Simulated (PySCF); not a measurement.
Gas-phase reaction: 4 ZrCl4 + O2 + 2 H2O → 4 ZrCl3OH + 2 Cl2

Method: PySCF energies plus ideal-gas RRHO corrections (1 bar). † marks an energy on the PBE0/def2-TZVP geometry and frequencies. MP2 freezes the core. Open shells (unrestricted): O2 (multiplicity 3); the rest are closed-shell singlets. Zr: scalar-relativistic def2 core potential, no spin-orbit coupling. ZrCl3OH: computed as isolated molecules; such fragments, hydroxides, amides, oligomers or adducts are transient or little studied in the gas. MP2 isn't extrapolated to the basis-set limit.

```csv
level,"ΔH°(298 K), kJ"
BLYP/def2-TZVP†,-51
M06-2X/def2-TZVP†,-66
MP2/def2-SVP†,[?]
MP2/def2-TZVPP†,-41
PBE/def2-TZVP†,-41
PBE0/def2-QZVP†,[?]
ωB97M-V/def2-TZVP†,[?]
ωB97X-V/def2-TZVP†,[?]
```

Q: What belongs in the gaps?

A: 
- MP2/def2-SVP†, ΔH°(298 K), kJ: -12
- PBE0/def2-QZVP†, ΔH°(298 K), kJ: -37
- ωB97M-V/def2-TZVP†, ΔH°(298 K), kJ: -75
- ωB97X-V/def2-TZVP†, ΔH°(298 K), kJ: -60
